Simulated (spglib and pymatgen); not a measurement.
```yaml
crystal:
  lattice:
    - [6.41213, 0.00000, 0.00000]
    - [0.00000, 6.41213, 0.00000]
    - [0.00000, 0.00000, 6.41213]
  atoms:
    - { symbol: La, position: [0.13784, 0.86216, 0.36216] }
    - { symbol: La, position: [0.36216, 0.13784, 0.86216] }
    - { symbol: La, position: [0.63784, 0.63784, 0.63784] }
    - { symbol: La, position: [0.86216, 0.36216, 0.13784] }
    - { symbol: Si, position: [0.65763, 0.84237, 0.15763] }
    - { symbol: Si, position: [0.84237, 0.15763, 0.65763] }
    - { symbol: Si, position: [0.15763, 0.65763, 0.84237] }
    - { symbol: Si, position: [0.34237, 0.34237, 0.34237] }
    - { symbol: Ir, position: [0.07315, 0.42685, 0.57315] }
    - { symbol: Ir, position: [0.42685, 0.57315, 0.07315] }
    - { symbol: Ir, position: [0.57315, 0.07315, 0.42685] }
    - { symbol: Ir, position: [0.92685, 0.92685, 0.92685] }
```

Problem. Compute the reciprocal basis b1, b2, b3 (a_i·b_j = 2π δ_ij).

Solution. rows in 1/Å:
```
0.9799  0.0000  0.0000
0.0000  0.9799  0.0000
0.0000  0.0000  0.9799
```

Zone volume 0.9409 Å⁻³.

Problem. Reduce the Γ-centred 4×4×4 Monkhorst–Pack mesh by symmetry and time reversal: how many points are left?

Solution. 11 of 64.

Problem. Which high-symmetry points and path would a band plot use?

Solution. This is not unique; one that fits is the path of Hinuma et al. (seekpath, lattice type cP1): Γ–X, X–M, M–Γ, Γ–R, R–X, R–M, M–X_1.

```csv
point,k1,k2,k3
Γ,0.0000,0.0000,0.0000
X,0.0000,0.5000,0.0000
M,0.5000,0.5000,0.0000
R,0.5000,0.5000,0.5000
X_1,0.5000,0.0000,0.0000
```

Structure: Materials Project mp-3555, relaxed with DFT. (spglib and pymatgen; tolerance 0.01 Å.)
